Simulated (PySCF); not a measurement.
Gas-phase reaction: 2 Sb(CH3)3 = 2 Sb + 5 H2 + 2 C3H4 (propyne)

Method: PySCF energies plus ideal-gas RRHO corrections (1 bar). † marks an energy on the PBE0/def2-TZVP geometry and frequencies. Open shells (unrestricted): Sb (multiplicity 4); the rest are closed-shell singlets. Sb: scalar-relativistic def2 core potential, no spin-orbit coupling.

r2SCAN/def2-TZVP† gives ΔH°(298 K) = 883 kJ.

Problem. What do M06-2X/def2-TZVP†, PBE0/def2-SVP†, ωB97X-V/def2-TZVP† give?

Solution. M06-2X/def2-TZVP†: 727 kJ; PBE0/def2-SVP†: 907 kJ; ωB97X-V/def2-TZVP†: 957 kJ. For scale, ΔH°(298 K) is 883 kJ at this level, 878 kJ at ωB97M-V/def2-TZVP†, and runs from 519 to 1151 kJ over the 16 levels computed.
